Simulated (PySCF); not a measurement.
C₃H₇O, SMILES [CH2]CCO, doublet (PBE0/def2-SVP optimised geometry):

```
11

C      1.574     0.408     1.342
C      0.093     0.473     1.270
C     -0.501    -0.159     0.000
O     -1.901    -0.159     0.000
H      2.077    -0.505     1.672
H      2.200     1.213     0.948
H     -0.367    -0.046     2.129
H     -0.244     1.525     1.317
H     -0.083     0.349    -0.893
H     -0.188    -1.213    -0.063
H     -2.200     0.757     0.000
```

Computed with PySCF with unrestricted PBE0/def2-TZVP.

**Question.** What are the frontier orbital energies (α orbitals alone; a β orbital can be the lowest empty one) and the dipole moment?

**Answer.** HOMO-2 -9.25 eV, HOMO-1 -8.13 eV, HOMO -6.14 eV, LUMO 1.02 eV, LUMO+1 1.71 eV; dipole moment 1.45 D.

On the same geometry unrestricted PBE/def2-TZVP in PySCF gives HOMO-2 -7.75 eV, HOMO-1 -6.46 eV, HOMO -4.74 eV, LUMO 0.14 eV, LUMO+1 0.87 eV; dipole moment 1.33 D.

Meta-Löwdin charges at PBE0/def2-TZVP: C1 -0.26, C2 -0.22, C3 0.02, O4 -0.53, H5 0.12, H6 0.12, H7 0.12, H8 0.10, H9 0.09, H10 0.12, H11 0.34.
